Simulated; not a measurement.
# Stack of 1T-SnSTe under 2H-ZrBr2, unshifted in a perpendicular field, part 2 of 4

Wanted: the out-of-plane response of the stack of 1T-SnSTe under 2H-ZrBr2, unshifted. A positive field points along +c.

Plane-wave DFT, r2SCAN-D4, built-in PAW (the session's first sound run).

So far. Step 2 (Relaxing the slab): The lattice constant a goes from 3.770 to 3.720 Å.

## (3) Single point, field 0

A sawtooth potential applies the field, turning back in the middle of the vacuum. With the dipole correction the typed value is the field outside the slab. The induced dipole is small, so the SCF threshold is tight.

The cell differs from the one that the last finished run ended in (c 49.572 → 28.618 Å).

input.yaml reads:

```yaml
crystal:
  lattice:
    - [3.7196602143, 0.0, 0.0]
    - [-1.8598301071, 3.221320239, 0.0]
    - [0.0, 0.0, 28.6184816608]
  atoms:
    - { symbol: Te, position: [0.6666666667, 0.3333333333, 0.3144820926] }
    - { symbol: Sn, position: [0.0, 0.0, 0.3814728175] }
    - { symbol: S, position: [0.3333333333, 0.6666666667, 0.432308535] }
    - { symbol: Br, position: [0.3333333333, 0.6666666667, 0.5627229094] }
    - { symbol: Zr, position: [0.0, 0.0, 0.6238968184] }
    - { symbol: Br, position: [0.3333333333, 0.6666666667, 0.6855179074] }
kpoints:
  mp_grid: { grid: [12, 12, 1] }
  band_path:
    path: [[0, 0, 0], [0.5, 0, 0], [0.33333333, 0.33333333, 0], [0, 0, 0]]
    npoints: 16
hamiltonian:
  xc: r2scan
  dispersion: d4
scf:
  occupations: { method: fermi_dirac, width: 0.02585 }
  convergence: { dr2_threshold: 1.0e-10 }
efield:
  axis: 3
  dipole_correction: true
  ramp_position: 0.97
  ramp_width: 0.06
  amplitude: 0
output:
  dos: { projected: true, e_range: [-6, 5] }
  bader: true
  write_potential: true
  write_density: true
  volumetric_format: npy
  elf: true
```

On the command line:

```sh
> dft run input.yaml --threads 4 --pin off --max-ram 12288MiB --backend cpu --events-out ev --progress --plain --runs-dir out
```

Numbers of over 12 decimals in the logs are rounded to 6 here.

The log of the run:

```text
[...]
Crystal: 6 atoms, lattice volume = 342.913 Å³
Basis set: ecut = 500 eV, 8697 PW (Γ), exchange–correlation on 120×120×864 points (64 copies of the dense FFT grid, shifted against one another)
Bands: 38, of which v1, the nominal top of the filled ones, is band 31 counted from 1 (30 counted from 0)
Symmetry: 6 space group operations
[...]
k-points: 19 of 144 (time reversal used)
[...]
SCF iter   1: F=—  HF=-23725.526770 eV  |F-HF|=—  |Δ(HF+E_count)|=         —  Δρ=9.03e-3  dr2=9.92e0  dr2_τ=3.30e-2  ethr=1.77e-3  p=-0.008 e·Å  D=-4.35e-3 V/Å  ΔV_dip=0.12 eV  dr2_dipole=4.85e0  V_vac-E_F(+/−)=3.92/3.80 eV  ⟨swp⟩=10.1  Hψ=3610  notcnv=0  defer=1
efield: sawtooth ramp at fractional position 0.9700 (set: `efield.ramp_position`, or a place that a band, a saddle search or an elastic batch's reference lends), width 0.0600; the density the first Hamiltonian is built on has a dipole p = -0.008 e·Å; the dipole correction subtracts the counter field D = -4.35e-3 V/Å, which shifts the + side's vacuum level by +0.12 eV against the − side's; the planar-averaged density in the ramp window peaks in size at 1.1e-5 e/Å³
[...]
SCF iter   2: F=—  HF=-23725.422745 eV  |F-HF|=—  |Δ(HF+E_count)|=   1.04e-1  Δρ=2.85e-3  dr2=7.27e-1  dr2_τ=1.32e-2  ethr=1.77e-3  p=0.003 e·Å  D=1.79e-3 V/Å  ΔV_dip=-0.05 eV  dr2_dipole=4.20e-1  V_vac-E_F(+/−)=4.17/4.22 eV  ⟨swp⟩=2.3  Hψ=1002  notcnv=0  defer=26
[...]
SCF iter  12: F=-23725.416421 eV  HF=-23725.416421 eV  |F-HF|=6.91e-11  |Δ(HF+E_count)|=  2.80e-10  Δρ=5.08e-8  dr2=2.82e-11  dr2_τ=4.90e-13  ethr=1.00e-12  p=0.038 e·Å  D=2.02e-2 V/Å  ΔV_dip=-0.58 eV  dr2_dipole=3.25e-12  V_vac-E_F(+/−)=3.99/4.56 eV  ⟨swp⟩=12.7  Hψ=2231  notcnv=0
SCF 1 converged in 12 iterations: F = -23725.416421 eV  dr2 = 2.82e-11
[...]
NSCF: frozen V_eff on 49 k-points
efield: sawtooth ramp at fractional position 0.9700 (kept from the solve that this one continues, or follows in the run), width 0.0600; the density the first Hamiltonian is built on has a dipole p = 0.038 e·Å; the dipole correction subtracts the counter field D = 2.02e-2 V/Å, which shifts the + side's vacuum level by -0.58 eV against the − side's; the planar-averaged density in the ramp window peaks in size at 4.1e-7 e/Å³
[...]
SCF converged after 12 iterations
Free energy (F): -23725.416421 eV
[...]
Internal energy: -23725.410943 eV  (E = F + TS)
E sigma→0 (E₀):  -23725.413682 eV
Entropy (-TS):   -0.005477 eV (-0.913 meV/atom)
Fermi energy:    1.697310 eV
Dipole field:    D = 0.020149 V/Å  (p = 0.038184 e·Å, saw-weighted, corrected)
Work function:   Φ+ = 3.9880 eV   Φ− = 4.5646 eV
Levels:          The Fermi level and band energies are counted from a zero that moves with the ramp; work functions are not
[...]
--- Band table (eV; the first three rows and the last of 19) ---
  k-point 0: bands = [... 27 lower, -0.5645, 1.7100, 2.0895, 2.0895, 2.6273, 3.0517, 3.0517, 3.5462, ... 3 higher]
  k-point 1: bands = [... 27 lower, -0.6748, 1.3665, 1.6496, 1.9604, 2.9248, 3.0639, 3.0890, 3.5111, ... 3 higher]
  k-point 2: bands = [... 27 lower, -0.9551, 0.0978, 1.4363, 1.6570, 3.0689, 3.2005, 3.2182, 3.5309, ... 3 higher]
  k-point 18: bands = [... 27 lower, -2.7582, -0.8459, -0.2753, 1.7255, 2.1430, 3.2356, 4.2896, 4.5481, ... 3 higher]
--- Bader charges: 6 sites ---
  site symbol  charge [e]  shift [e]
     0     Te     -0.4482     0.0002
     1     Sn      1.2618     0.0010
     2      S     -0.8506     0.0008
     3     Br     -0.6895     0.0003
     4     Zr      1.4339     0.0006
     5     Br     -0.7075     0.0003
  estimated error of the sums over rays = 5.0e-4 e
```

Run time: 40 s. Hardware: 4 threads of Arm Neoverse V1, shared host; peak memory 1.6 GiB.

The column dr2 measures how far the density is from self-consistency, as an energy; F and HF (Harris–Foulkes) agree once it is small.

This step gave:

```
energy at zero smearing        : -23725.4137 eV
work function, upper face      : 3.988 eV
work function, lower face      : 4.565 eV
dipole along the normal        : 0.03818 e·Å
step between the vacuum levels : -0.5766 eV
```

Running mean over a fixed 2.5 Å (it still follows the layers) of the planar mean; the ramp of the sawtooth is left out. Electron's electrostatic potential energy less the Fermi level against z:

z (Å), electron's electrostatic potential energy less the Fermi level (eV) and a bar from the least value:
```
      3.5       4.56 ##############################
      4.0       4.56 ##############################
      4.5       4.56 ##############################
      5.0       4.56 ##############################
      5.5       4.55 ##############################
      6.0       4.51 ##############################
      6.5       4.33 #############################
      7.0       3.55 ############################
      7.5       2.28 #########################
      8.0       1.40 #######################
      8.5      -0.06 ####################
      9.0      -1.55 #################
      9.5      -2.45 ###############
     10.0      -2.59 ###############
     10.5      -3.65 ############
     11.0      -4.29 ###########
     11.5      -4.51 ###########
     12.0      -3.81 ############
     12.5      -2.54 ###############
     13.0      -0.63 ###################
     13.5       1.44 #######################
     14.0       2.98 ###########################
     14.5       2.42 #########################
     15.0      -0.32 ####################
     15.5      -2.88 ##############
     16.0      -4.74 ##########
     16.5      -7.47 ####
     17.0      -9.41 
     17.5      -8.78 #
     18.0      -8.30 ##
     18.5      -9.37 
     19.0      -8.63 ##
     19.5      -5.91 ########
     20.0      -3.85 ############
     20.5      -1.89 ################
     21.0       0.97 ######################
     21.5       3.19 ###########################
     22.0       3.84 ############################
     22.5       3.96 #############################
     23.0       3.98 #############################
     23.5       3.99 #############################
     24.0       3.99 #############################
     24.5       3.99 #############################
     25.0       3.99 #############################
```

The density of states has structure finer than the step of the table below, so its rows give means over 0.2 eV, whole bins alone (the curve runs from -6 to 1.99 eV). Peaks (eV: height): -5.92: 12.5, -5.78: 12.5, -4.90: 9.59, -4.46: 13.8, -4.29: 22.7, -2.55: 9.87, 1.50: 11.2.

Density of states against energy, zero at the Fermi level; means over each step:

energy (eV), density of states (states/eV a cell) and a bar:
```
     -5.8        7.0 #################
     -5.6        3.9 ########
     -5.4        3.6 ########
     -5.2        3.9 #########
     -5.0        5.4 #############
     -4.8        6.2 ###############
     -4.6        6.2 ###############
     -4.4       11.3 ##############################
     -4.2        7.5 ###################
     -4.0        3.5 #######
     -3.8        3.5 #######
     -3.6        2.7 #####
     -3.4        1.8 ##
     -3.2        1.6 ##
     -3.0        1.5 ##
     -2.8        2.3 ####
     -2.6        3.1 ######
     -2.4        2.4 ####
     -2.2        4.3 ##########
     -2.0        1.9 ###
     -1.8        1.6 ##
     -1.6        1.2 #
     -1.4        1.1 
     -1.2        1.2 #
     -1.0        1.3 #
     -0.8        2.2 ###
     -0.6        4.7 ###########
     -0.4        3.2 ######
     -0.2        2.6 #####
      0.0        1.6 ##
      0.2        1.2 #
      0.4        1.6 ##
      0.6        1.6 ##
      0.8        1.0 
      1.0        1.0 
      1.2        1.4 #
      1.4        3.8 ########
      1.6        4.3 ##########
      1.8        4.4 ##########
```

Projected DOS per atom over height of the atomic layer and energy from the Fermi level. Layers: Te Sn S Br Zr Br from below.

Ten even steps from '_' (0.00 states/eV) to '@' (3.94 states/eV), each cell a mean:
```
________@@__
__..____++__
__..________
....________
....________
..______..__
..______++__
..______++__
::__________
..__________
::__..______
==__--______
::__--______
..__::______
____::______
....--______
....::::__..
....::@@..@@
__....==..++
____..--..==
......::__::
______++..++
```
Columns: height of the atomic layer (Å) from 9 to 19.6 (not evenly spaced); rows upwards: energy from the Fermi level (eV) from -5.96 to 1.96.

Electronic bands along the path, in eV, zero at the Fermi level:

```csv
point,band 28,band 29,band 30,band 31,band 32,band 33,band 34,band 35
Γ,-2.26,0.01,0.39,0.39,0.93,1.35,1.35,1.85
halfway,-3.00,-2.32,-0.53,-0.38,1.01,1.60,1.77,1.99
M,-3.58,-2.17,-0.92,-0.79,-0.36,2.44,2.46,2.60
halfway,-3.85,-2.21,-1.98,-0.43,0.37,1.99,2.74,2.78
K,-4.46,-2.54,-1.97,0.03,0.45,1.54,2.59,2.85
halfway,-2.84,-2.26,-1.29,-0.53,1.38,1.45,2.10,2.14
Γ,-2.26,0.01,0.39,0.39,0.93,1.35,1.35,1.85
```

Valence density in the ca plane at fractional y = 0.667, with atoms of S and Br within 0.2 Å of it. It is the smooth field of the valence electrons, not physical close to the nuclei.

Values in units of 1e-1 e/Å³, 6 rows by 16 columns, each cell a mean:
```
0.0 0.6 3.3 4.0 3.3 2.2 0.9 0.2 0.1 0.5 1.1 2.9 2.1 1.0 0.4 0.0
0.0 0.5 2.9 3.6 2.8 2.3 1.4 0.3 0.1 1.0 1.7 2.5 2.0 1.7 0.6 0.1
0.0 0.3 1.3 1.6 1.4 4.3 6.9 1.6 0.5 5.3 7.2 2.0 2.9 8.0 3.5 0.2
0.0 0.1 0.5 0.6 0.8 6.8 8.0 3.7 1.0 8.4 8.0 2.7 4.8 7.4 7.3 0.4
0.0 0.2 0.6 0.8 0.9 6.4 9.2 3.1 0.9 8.3 9.1 2.5 4.4 9.2 6.6 0.3
0.0 0.4 1.7 2.1 1.7 3.3 4.5 1.0 0.3 3.3 4.9 2.0 2.4 5.4 2.2 0.1
```
Columns run along c (16.0 Å, from fractional 0.22 to 0.78 of the cell), rows up along a (3.7 Å). Atoms in or near the plane, at fractional coordinates: S at (0.43, 0.33), Br at (0.56, 0.33), Br at (0.69, 0.33).

ELF in the ca plane at fractional y = 0.667, with atoms of S and Br within 0.2 Å of it. It is the smooth field of the valence electrons, not physical close to the nuclei.

Ten even steps from '0' (0.00) to '9' (0.92), each cell a mean:
```
00000000000000246776676432223221000002232112
00000000000000257776676432221000000000000013
00000000000000246776666432234432100013443112
00000000000000124566554322467887410157888521
00000000000000001233332113688899720389888851
00000000000000000011110014785489820599415872
00000000000000000000000014772179830599102872
00000000000000000011110014786589820499526862
00000000000000002344432113689999710389989841
00000000000000124666665322467776400157887521
```
Columns run along c (16.0 Å, from fractional 0.07 to 0.63 of the cell), rows up along a (3.7 Å). Atoms in or near the plane, at fractional coordinates: S at (0.43, 0.33), Br at (0.56, 0.33).

Electrostatic potential energy in the ca plane at fractional y = 0.667, with atoms of S and Br within 0.2 Å of it. With pseudopotentials it is smooth inside the atoms' cores, unlike the true potential.

Ten even steps from '0' (-65 eV) to '9' (6 eV), each cell a mean:
```
99999988889888899999999999999988888999999999
99999988788887889999999999999988788999999999
99999998889888899999999999999988888999999999
99999999999998998899999999988998889988899999
99999999999999986568999998634789999853589999
99999999999999964446999996100389998500058999
99999999999999854546999996000279998400048999
99999999999999964447999997200489998510059999
99999999999999987678999999755799999864689999
99999999999988899999999999999998889999999999
```
Columns run along c (16.0 Å, from fractional 0.22 to 0.78 of the cell; values clipped at the 3rd and 97th percentile), rows up along a (3.7 Å). Atoms in or near the plane, at fractional coordinates: S at (0.43, 0.33), Br at (0.56, 0.33), Br at (0.69, 0.33).

The work function of the upper face is 3.99 eV.

## (4) Single point, field 0.1 V/Å

Changes to input.yaml since step 3:

```diff
@@ -26,8 +26,6 @@
   dipole_correction: true
-  ramp_position: 0.97
-  ramp_width: 0.06
-  amplitude: 0
+  ramp_position: 0.9616
+  ramp_width: 0.0706
+  amplitude: 0.1
 output:
-  dos: { projected: true, e_range: [-6, 5] }
-  bader: true
   write_potential: true
@@ -35,2 +33 @@
   volumetric_format: npy
-  elf: true
```

The log of the run:

```text
[...]
Crystal: 6 atoms, lattice volume = 342.913 Å³
Basis set: ecut = 500 eV, 8697 PW (Γ), exchange–correlation on 120×120×864 points (64 copies of the dense FFT grid, shifted against one another)
Bands: 38, of which v1, the nominal top of the filled ones, is band 31 counted from 1 (30 counted from 0)
Symmetry: 6 space group operations
[...]
k-point 0: bands = [... 27 lower, -0.5776, 1.7058, 2.0725, 2.0725, 2.6054, 3.0449, 3.0449, 3.5375, ... 3 higher]
  k-point 1: bands = [... 27 lower, -0.6879, 1.3489, 1.6447, 1.9434, 2.9057, 3.0561, 3.0821, 3.5035, ... 3 higher]
  k-point 2: bands = [... 27 lower, -0.9683, 0.0797, 1.4300, 1.6401, 3.0627, 3.1844, 3.2109, 3.5243, ... 3 higher]
  k-point 18: bands = [... 27 lower, -2.7605, -0.8626, -0.2978, 1.7173, 2.1235, 3.2274, 4.2851, 4.5420, ... 3 higher]
[key lines of the parts left out:]
SCF converged after 12 iterations
Free energy (F): -23725.424441 eV
Fermi energy:    1.682888 eV
Dipole field:    D = 0.064507 V/Å  (p = 0.122244 e·Å, saw-weighted, corrected)
```

Elapsed: 30 s, on 4 threads; peak memory 1.5 GiB.

The dipole is 0.122 e·Å, 0.0841 e·Å from its value without field.

## (5) Atoms held, field -0.1 V/Å

Changes to input.yaml since step 4:

```diff
@@ -28,3 +28,3 @@
   ramp_width: 0.0706
-  amplitude: 0.1
+  amplitude: -0.1
 output:
```

The log of the run:

```text
[...]
Crystal: 6 atoms, lattice volume = 342.913 Å³
Basis set: ecut = 500 eV, 8697 PW (Γ), exchange–correlation on 120×120×864 points (64 copies of the dense FFT grid, shifted against one another)
Bands: 38, of which v1, the nominal top of the filled ones, is band 31 counted from 1 (30 counted from 0)
Symmetry: 6 space group operations
[...]
k-point 0: bands = [... 27 lower, -0.5550, 1.7093, 2.1027, 2.1027, 2.6450, 3.0538, 3.0538, 3.5500, ... 3 higher]
  k-point 1: bands = [... 27 lower, -0.6652, 1.3803, 1.6497, 1.9736, 2.9390, 3.0675, 3.0913, 3.5136, ... 3 higher]
  k-point 2: bands = [... 27 lower, -0.9455, 0.1121, 1.4377, 1.6702, 3.0695, 3.2132, 3.2208, 3.5324, ... 3 higher]
  k-point 18: bands = [... 27 lower, -2.7601, -0.8329, -0.2564, 1.7289, 2.1589, 3.2389, 4.2892, 4.5494, ... 3 higher]
[key lines of the parts left out:]
SCF converged after 11 iterations
Free energy (F): -23725.416800 eV
Fermi energy:    1.707909 eV
Dipole field:    D = -0.024145 V/Å  (p = -0.045755 e·Å, saw-weighted, corrected)
```

The job ended after 30 s (4 threads; peak memory 1.5 GiB; 1.9 min of CPU time).

The dipole is -0.0458 e·Å, -0.0839 e·Å from its value without field.

## (6) Single point, field 0.2 V/Å

Changes to input.yaml since step 5:

```diff
@@ -28,3 +28,3 @@
   ramp_width: 0.0706
-  amplitude: -0.1
+  amplitude: 0.2
 output:
```

The log of the run:

```text
[...]
Crystal: 6 atoms, lattice volume = 342.913 Å³
Basis set: ecut = 500 eV, 8697 PW (Γ), exchange–correlation on 120×120×864 points (64 copies of the dense FFT grid, shifted against one another)
Bands: 38, of which v1, the nominal top of the filled ones, is band 31 counted from 1 (30 counted from 0)
Symmetry: 6 space group operations
[...]
k-point 0: bands = [... 27 lower, -0.5891, 1.7022, 2.0570, 2.0570, 2.5848, 3.0388, 3.0388, 3.5295, ... 3 higher]
  k-point 1: bands = [... 27 lower, -0.6994, 1.3328, 1.6404, 1.9280, 2.8873, 3.0494, 3.0758, 3.4964, ... 3 higher]
  k-point 2: bands = [... 27 lower, -0.9799, 0.0631, 1.4244, 1.6247, 3.0563, 3.1701, 3.2042, 3.5182, ... 3 higher]
  k-point 18: bands = [... 27 lower, -2.7616, -0.8778, -0.3187, 1.7099, 2.1056, 3.2199, 4.2810, 4.5365, ... 3 higher]
[key lines of the parts left out:]
SCF converged after 14 iterations
Free energy (F): -23725.440872 eV
Fermi energy:    1.669927 eV
Dipole field:    D = 0.108909 V/Å  (p = 0.206388 e·Å, saw-weighted, corrected)
```

The job ended after 32 s (4 threads; peak memory 1.5 GiB; 2.1 min of CPU time).

The dipole is 0.206 e·Å, 0.168 e·Å from its value without field.

## (7) Single point, field -0.2 V/Å

Changes to input.yaml since step 6:

```diff
@@ -28,3 +28,3 @@
   ramp_width: 0.0706
-  amplitude: 0.2
+  amplitude: -0.2
 output:
```

The log of the run:

```text
[...]
Crystal: 6 atoms, lattice volume = 342.913 Å³
Basis set: ecut = 500 eV, 8697 PW (Γ), exchange–correlation on 120×120×864 points (64 copies of the dense FFT grid, shifted against one another)
Bands: 38, of which v1, the nominal top of the filled ones, is band 31 counted from 1 (30 counted from 0)
Symmetry: 6 space group operations
[...]
k-point 0: bands = [... 27 lower, -0.5436, 1.7089, 2.1177, 2.1177, 2.6643, 3.0564, 3.0564, 3.5541, ... 3 higher]
  k-point 1: bands = [... 27 lower, -0.6538, 1.3959, 1.6501, 1.9886, 2.9536, 3.0724, 3.0940, 3.5162, ... 3 higher]
  k-point 2: bands = [... 27 lower, -0.9340, 0.1282, 1.4397, 1.6852, 3.0697, 3.2239, 3.2279, 3.5340, ... 3 higher]
  k-point 18: bands = [... 27 lower, -2.7608, -0.8181, -0.2357, 1.7328, 2.1765, 3.2426, 4.2890, 4.5511, ... 3 higher]
[key lines of the parts left out:]
SCF converged after 19 iterations
Free energy (F): -23725.425569 eV
Fermi energy:    1.720175 eV
Dipole field:    D = -0.068387 V/Å  (p = -0.129597 e·Å, saw-weighted, corrected)
```

Run time: 35 s. Hardware: 4 threads; peak memory 1.5 GiB.

The dipole is -0.130 e·Å, -0.168 e·Å from its value without field.

## (8) Atoms held, field 0.35 V/Å

Changes to input.yaml since step 7:

```diff
@@ -26,6 +26,8 @@
   dipole_correction: true
-  ramp_position: 0.9616
-  ramp_width: 0.0706
-  amplitude: -0.2
+  ramp_position: 0.9411
+  ramp_width: 0.1115
+  amplitude: 0.35
 output:
+  dos: { projected: true, e_range: [-6, 5] }
+  bader: true
   write_potential: true
@@ -33 +35,2 @@
   volumetric_format: npy
+  elf: true
```

The log of the run:

```text
[...]
Crystal: 6 atoms, lattice volume = 342.913 Å³
Basis set: ecut = 500 eV, 8697 PW (Γ), exchange–correlation on 120×120×864 points (64 copies of the dense FFT grid, shifted against one another)
Bands: 38, of which v1, the nominal top of the filled ones, is band 31 counted from 1 (30 counted from 0)
Symmetry: 6 space group operations
[...]
k-point 18: bands = [... 27 lower, -2.7640, -0.9009, -0.3504, 1.6971, 2.0783, 3.2069, 4.2731, 4.5265, ... 3 higher]
--- Bader charges: 6 sites ---
  site symbol  charge [e]  shift [e]
     0     Te     -0.4706     0.0002
     1     Sn      1.2607     0.0010
     2      S     -0.8504     0.0008
     3     Br     -0.6905     0.0003
     4     Zr      1.4447     0.0006
     5     Br     -0.6940     0.0003
  estimated error of the sums over rays = 5.3e-4 e
[key lines of the parts left out:]
SCF converged after 18 iterations
Free energy (F): -23725.481307 eV
Fermi energy:    1.649917 eV
Dipole field:    D = 0.175603 V/Å  (p = 0.332778 e·Å, saw-weighted, corrected)
```

Elapsed: 60 s, on 4 threads; peak memory 1.6 GiB; 3.9 min of CPU time.

The dipole is 0.333 e·Å, 0.295 e·Å from its value without field.

(Continued in part 3 of 4.)

[Logs are printed without paths, hosts, clocks, repeated set-up lines and the standing remarks that a program may print on its own settings, such as how far it seeks lower states.]

[Hosts, paths, dates, database ids (printed as entryN), source tags and the programs' standing remarks are cut or masked in the printed files.]

[Maps of the electrostatic potential energy from the program leave out the sawtooth potential of an applied field or a dipole correction, so their vacuum need not be flat; planar profiles and work functions include it.]

[The density of states shown here was stored with 400 of the rows of the run's finer table, so its peaks can read low, often by over a quarter, or be missed, and its means over a window can be off by a tenth or more.]
